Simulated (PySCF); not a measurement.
Gas-phase reaction: 2 CH2F + 3 C4H8 (isobutene) = 2 CF + 4 C3H7 (n-propyl)

Method: PySCF energies (xtb for GFN2) plus ideal-gas RRHO corrections (1 bar). † marks an energy on the PBE0/def2-TZVP geometry and frequencies; other levels use their own. MP2 freezes the core. 6-31G* has spherical d functions here. Open shells (unrestricted): CH2F (multiplicity 2), CF (multiplicity 2, electronic degeneracy 4), C3H7 (n-propyl) (multiplicity 2); the rest are closed-shell singlets. GFN2 has no spin-polarisation term. Spin-orbit splitting is ignored; it lowers the true energy and changes the entropy of CF. No R ln 2 is added for the mirror-image form of C3H7 (n-propyl). CH2F: computed as isolated molecules; such fragments, hydroxides, amides, oligomers or adducts are transient or little studied in the gas. MP2 isn't extrapolated to the basis-set limit; its ΔH°(298 K) is 1015.9 kJ in def2-SVP and 1045.2 kJ in def2-TZVPP. The harmonic model lacks anharmonicity and excited electronic states, which grow with temperature; levels with a mode under 35 cm⁻¹ are left out. Internal rotation in C4H8 (isobutene), C3H7 (n-propyl) is treated as a harmonic vibration of one conformer, which makes the entropy rough. Warning, point group unlike the PBE0 one: C3H7 (n-propyl) (GFN2-xTB).

ΔH° and ΔS° at 298 K: GFN2-xTB 1345 kJ, 244 J/K; HF/6-31G* 668 kJ, 230 J/K; M06-2X/def2-TZVP† 1001 kJ, 238 J/K; MP2/def2-SVP† 1016 kJ, 238 J/K.

With the heat capacities included, give log10 K (1 bar) at 1000, 1200, 1600, 1800, 2000 K from GFN2-xTB, HF/6-31G*, M06-2X/def2-TZVP†, MP2/def2-SVP†.


| T (K) | GFN2-xTB | HF/6-31G* | M06-2X/def2-TZVP† | MP2/def2-SVP† |
|---|---|---|---|---|
| 1000 | -57.3 | -22.4 | -39.6 | -40.3 |
| 1200 | -45.6 | -16.5 | -30.8 | -31.4 |
| 1600 | -30.9 | -9.1 | -19.9 | -20.3 |
| 1800 | -26.1 | -6.7 | -16.2 | -16.6 |
| 2000 | -22.2 | -4.7 | -13.3 | -13.7 |
